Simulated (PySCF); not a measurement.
Gas-phase reaction: I2 + O2 + 2 H = 2 HOI

Method: PySCF energies (xtb for GFN2) plus ideal-gas RRHO corrections (1 bar). † marks an energy on the PBE0/def2-TZVP geometry and frequencies; other levels use their own. Open shells (unrestricted): O2 (multiplicity 3), H (multiplicity 2); the rest are closed-shell singlets. GFN2 has no spin-polarisation term. I: scalar-relativistic def2 core potential, no spin-orbit coupling. The harmonic model lacks anharmonicity and excited electronic states, which grow with temperature; levels with a mode under 35 cm⁻¹ are left out.

```tsv
level	ΔE electronic, kJ	ΔH°(298 K), kJ	ΔS°(298 K), J/K	ΔG°(800 K), kJ
GFN2-xTB	-933	-892	-184	-738
M06-2X/def2-TZVP†	-625	-581	-185	-425
PBE0/def2-TZVP	-598	-553	-185	-398
r2SCAN/def2-TZVP†	-603	-559	-185	-404
LDA/def2-TZVP†	-693	-648	-185	-493
ωB97X-V/def2-TZVP†	-617	-573	-185	-418
```
ΔH° is lowest at GFN2-xTB and highest at PBE0/def2-TZVP. No reference value is set beside these.
